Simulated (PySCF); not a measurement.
PySCF input:

```python
from pyscf import gto, scf, dft

mol = gto.M(
    atom='''
    C    -1.25217804    0.08561694   -0.04458645
    Si    0.46157010    0.01567277    0.01527222
    H    -1.72469201   -0.91091932   -0.03607898
    H     1.50208563   -1.09640226    0.07795189
    H     1.27369327    1.27420114    0.01183472
    ''',
    basis='def2-tzvpd',
    charge=-1,
    spin=0,
    verbose=4,
)

mf = dft.RKS(mol, xc='m062x').density_fit(auxbasis='def2-universal-jkfit')
mf.grids.level = 4
mf.conv_tol = 1e-9
mf.max_cycle = 100
mf.max_memory = 1500
mf.kernel()
if not mf.converged:
    mf = mf.newton()
    mf.kernel(mf.make_rdm1())
mf.analyze()
```

Question: Predict the final energy.

Answer: -329.27843 Eh (M06-2X/def2-TZVPD).

It need not be the lowest isomer of its formula. Whether it binds its extra electron was not tested at this geometry.
